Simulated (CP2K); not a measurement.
Consider borylethylene at its PBE geometry (Å).

```xyz
8

B     1.2896    0.0263    0.0962
C    -0.1439   -0.5260    0.0754
C    -1.2017    0.2872   -0.1411
H     2.2376   -0.6823    0.2869
H     1.4582    1.2011   -0.0836
H    -0.3507   -1.5899    0.2335
H    -1.0555    1.3576   -0.3052
H    -2.2335   -0.0740   -0.1622
```

Method: CP2K XAS_TDP, all-electron GAPW, PBEh(45%), aug-cc-pVDZ, TDA, GW2X-corrected core level, no relativity.

**Question.** Where do the B K-edge lines lie, and how strong are they?

Leading lines: B1 190.86 eV. The leading line of an atom is its first one with 35 % of the strongest within 2.5 eV of its lowest line over the strength cut. Core ionisation energies at this level: B1 197.94 eV.

The first six lines of each atom with a strength over 0.0015:

```csv
atom,energy (eV),states,"strength, one atom",above the computed threshold
B1 (bonded to C and 2 H),190.86,1,0.0660,
,196.03,1,0.0048,
,196.44,1,0.0040,
,196.80,1,0.0095,
,197.06,1,0.0018,
,197.41,1,0.0080,
```

Lines are vertical, at one geometry, with no vibrational structure. GW2X ionisation energies and lines can be off by 1 to 2 eV either way, and a good line position may hide errors that cancel. These values hold no scalar relativity. Rydberg lines, and the discretised continuum above threshold, depend on the basis and the box.

The run (CP2K, core-level spectrum, PBEh(45%), all-electron, C2H5B, 8 atoms, basis aug-cc-pVDZ) took 16 s on 2 threads of AMD EPYC 7B13 (Zen 3), shared host.

[Banner, clock and machine lines of the logs are left out without a mark of their own.]

[Logs are printed without paths, hosts, clocks, repeated set-up lines and the standing remarks that a program may print on its own settings, such as how far it seeks lower states.]

[Hosts, paths, dates, database ids (printed as entryN), source tags and the programs' standing remarks are cut or masked in the printed files.]
